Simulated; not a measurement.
A set of related cells and their lattice constants.

Cell A: NiH (rock salt, Fm-3m), 2 atoms in the cell; this is a structure built by hand that this text hasn't matched to a measured one; spin state with PBE: no moments, k-point mesh 16×16×16 on the run's own vectors.
```yaml
crystal:
  lattice:
    - [0.00000, 1.86118, 1.86118]
    - [1.86118, 0.00000, 1.86118]
    - [1.86118, 1.86118, 0.00000]
  atoms:
    - { symbol: Ni, position: [0.00000, 0.00000, 0.00000] }
    - { symbol: H, position: [0.50000, 0.50000, 0.50000] }
```

Cell B: Ni3H4 (Pm-3m), 7 atoms in the cell; this is a structure built by hand that this text hasn't matched to a measured one; spin state with PBE: no moments, k-point mesh 10×10×10 on the run's own vectors.
```xyz
7
Lattice="3.5929 0.0000 0.0000 0.0000 3.5929 0.0000 0.0000 0.0000 3.5929" Properties=species:S:1:pos:R:3 pbc="T T T"
Ni     0.0000     1.7965     1.7965
Ni     1.7965     0.0000     1.7965
Ni     1.7965     1.7965     0.0000
H      1.7965     0.0000     0.0000
H      0.0000     1.7965     0.0000
H      0.0000     0.0000     1.7965
H      1.7965     1.7965     1.7965
```

Cell C: NiH (Pm-3m), 6 atoms in the cell; this is a structure built by hand that this text hasn't matched to a measured one; spin state with PBE: parallel moments, net moment 0.5 μB a cell, k-point mesh 10×10×10 on the run's own vectors.
```yaml
crystal:
  lattice:
    - [3.52890, 0.00000, 0.00000]
    - [0.00000, 3.52890, 0.00000]
    - [0.00000, 0.00000, 3.52890]
  atoms:
    - { symbol: Ni, position: [0.00000, 0.50000, 0.50000] }
    - { symbol: Ni, position: [0.50000, 0.00000, 0.50000] }
    - { symbol: Ni, position: [0.50000, 0.50000, 0.00000] }
    - { symbol: H, position: [0.50000, 0.00000, 0.00000] }
    - { symbol: H, position: [0.00000, 0.50000, 0.00000] }
    - { symbol: H, position: [0.00000, 0.00000, 0.50000] }
```

Computed with an electronic-structure code (plane waves, PAW), the program's default PAW set. Each column's cells are at rest at that level. The structures are the rest points that the relaxations reached, not proven lowest. The meshes named are those of the closing points. Distinct lengths of the conventional cell; for sheets those of the run's cell.

Values (Å):

| system | PBE |
|---|---|
| A | 3.722 |
| B | 3.593 |
| C | 3.529 |

With PBE the first length is lowest for C and highest for A.

The program is a quantum-chemistry and plane-wave code.
